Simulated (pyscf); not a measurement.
5 gas-phase steps of one pattern: four-centre exchange on the singlet surface, Cl–H + Ge–Si or Cl–H + Si–Si or F–H + Si–Si broken and Cl–Si + Ge–H or Cl–Si + H–Si or F–Si + H–Si formed. Single points on ωB97X-D3(BJ)/def2-SVP structures (PySCF, gas phase). Electronic energies in eV, from the separated reactants; ΔE‡ at ωB97M-D3(BJ)/def2-TZVP, beside the barrier at r²SCAN/def2-TZVP on the same structures. Rows were drawn at random from the steps of this pattern with a verified saddle, stable references and no exit in the data more than 5 kcal/mol lower.

```
row                                                          step  ΔE‡(r²SCAN)   ΔE‡
---  ------------------------------------------------------------  -----------  ----
1              H₃Si–SiH₂–SiH₂–SiH₃ + HF → F–SiH₂–SiH₃ + H₃Si–SiH₃         1.36     ?
2      H₃Si–Si(SiH₃)(SiH₃)–Cl + HCl → H₃Si–Si(SiH₃)(Cl)–Cl + SiH₄         1.05  1.19
3    H₃Si–SiH₂–Si(Cl)(Cl)–Cl + HCl → Cl–SiH(Cl)–Cl + H₃Si–SiH₂–Cl         1.54  1.71
4            H₃Si–SiH(SiH₃)–GeH₃ + HCl → H₃Si–SiH(Cl)–GeH₃ + SiH₄         1.49  1.60
5            H₃Si–SiH₂–GeH₂–SiH₃ + HCl → H₃Si–SiH₂–Cl + H₃Si–GeH₃         1.40  1.52
```

Question: From a straight line through the complete rows, estimate the missing barrier and say how far the line can be trusted.

Answer: Over the 4 complete rows the means are +1.37 (ΔE‡(r²SCAN)) and 1.50 (ΔE‡); least squares gives b = 1.01 and a = 0.12 eV, with residuals of 0.02 eV (root mean square; largest 0.03, row 3). For row 1: 0.12 + 1.01 × (+1.36) = 1.49 eV. The computed barrier is 1.51 eV, 0.02 over the line. The line follows the complete rows closely. Each barrier is that of the saddle found. Elements up to Kr have no core potential and no relativistic terms here.
